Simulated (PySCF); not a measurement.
Gas-phase reaction: CH3SH ⇌ CS + 2 H2

Method: PySCF energies plus ideal-gas RRHO corrections (1 bar). † marks an energy on the PBE0/def2-TZVP geometry and frequencies; other levels use their own. CCSD(T) freezes the core. 6-31G* has spherical d functions here. All species are closed-shell singlets. B3LYP is the form with VWN-RPA correlation. CCSD(T) isn't extrapolated to the basis-set limit. Warning, large T1 diagnostic: CS (CCSD(T)/def2-SVP†).

```tsv
level	ΔH°(298 K), kJ
B3LYP/6-31G*	[?]
B3LYP/def2-TZVP†	306
CCSD(T)/def2-SVP†	[?]
HF/6-31G*	[?]
HF/def2-TZVP†	[?]
PBE0/def2-SVP†	371
PBE0/def2-TZVP	354
r2SCAN/def2-TZVP†	329
ωB97M-V/def2-TZVP†	318
ωB97X-V/def2-TZVP†	338
```

### Question
Fill in the missing entries.

### Answer

- B3LYP/6-31G*, ΔH°(298 K), kJ: 318
- CCSD(T)/def2-SVP†, ΔH°(298 K), kJ: 292
- HF/6-31G*, ΔH°(298 K), kJ: 322
- HF/def2-TZVP†, ΔH°(298 K), kJ: 311
